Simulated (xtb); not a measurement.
C2HF4, SMILES F[C](F)C(F)F (connectivity only; charge and spin as stated), charge +1, multiplicity 1. All values are semi-empirical tight-binding results from xtb (GFN2-xTB unless named), good for trends rather than for accurate numbers. Coordinates come from a GFN2-xTB optimisation. The multiplicity is an assumed one; other spin states were not compared. The isomer is the one that the SMILES or the coordinates give; other isomers of the formula were not compared. One conformer was computed; it need not be the lowest.

Optimised geometry:

Bonded distances (Å): F1–C2 1.256, C2–F3 1.256, C2–C4 1.506, C4–F5 1.319, C4–F6 1.319, C4–H7 1.148. Angles (°): F1–C2–F3 115.5, F1–C2–C4 121.8, F3–C2–C4 121.8, C2–C4–F5 113.7, C2–C4–F6 113.7, C2–C4–H7 102.0, F5–C4–F6 111.5, F5–C4–H7 107.6, F6–C4–H7 107.6.
Charge +1, spin multiplicity 1.

### Question
Estimate the properties. (Estimate from the structure and the level; the computed values follow.)

### Answer

point group as xtb finds it: Cs
orbital gap: 2.05 eV
zero-point energy: 18.5 kcal/mol
G − E(el) at 298.15 K (modified RRHO): -0.3 kcal/mol
static polarisability (D4 model): 29.6 bohr³
solvation energy, GFN2-xTB/ALPB(water): -67.3 kcal/mol
solvation energy, GFN2-xTB/ALPB(benzene): -51.5 kcal/mol

Computed IR lines (harmonic; lines under 4 % of the strongest left out, lines within 3 cm⁻¹ merged):
ν (cm⁻¹): 275 (w), 391 (w), 512 (w), 762 (w), 1102 (s), 1157 (m), 1366 (vs), 1465 (vs), 2426 (s) (against the strongest line: vs over 80 %, s over 45 %, m over 15 %, w over 4 %, vw less)

### Question
Give the atomic charges and the Wiberg bond orders between heavy atoms. (Estimate from the structure and the level; the computed values follow.)

### Answer
charges (e) F1 0.09, C2 0.42, F3 0.09, C4 0.31, F5 -0.08, F6 -0.08, H7 0.26. Bond orders F1–C2 1.30, C2–F3 1.30, C2–C4 1.02, C4–F5 1.02, C4–F6 1.02.
